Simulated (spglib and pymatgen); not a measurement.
```
CELL_PARAMETERS angstrom
      7.27442     0.00000     0.00000
      0.00000     4.16515     0.00000
      0.00000     0.00000     8.74188
ATOMIC_POSITIONS crystal
  Pr 0.03847 0.25000 0.32056
  Pr 0.96153 0.75000 0.67944
  Pr 0.46153 0.75000 0.82056
  Pr 0.53847 0.25000 0.17944
  Mg 0.13266 0.25000 0.94380
  Mg 0.86734 0.75000 0.05620
  Mg 0.36734 0.75000 0.44380
  Mg 0.63266 0.25000 0.55620
  Rh 0.24700 0.75000 0.12596
  Rh 0.75300 0.25000 0.87404
  Rh 0.25300 0.25000 0.62596
  Rh 0.74700 0.75000 0.37404
```

### Question
Compute the reciprocal basis b1, b2, b3 (a_i·b_j = 2π δ_ij).

### Answer
rows in 1/Å:
```
0.8637  0.0000  0.0000
0.0000  1.5085  0.0000
0.0000  0.0000  0.7187
```

Zone volume 0.9365 Å⁻³.

### Question
How many irreducible k-points remain of a Γ-centred 6×11×5 mesh, with time reversal?

### Answer
72 of 330.

Coordinates from mp-16646 of the Materials Project (computed, not measured). By spglib and pymatgen, symprec 0.01 Å.
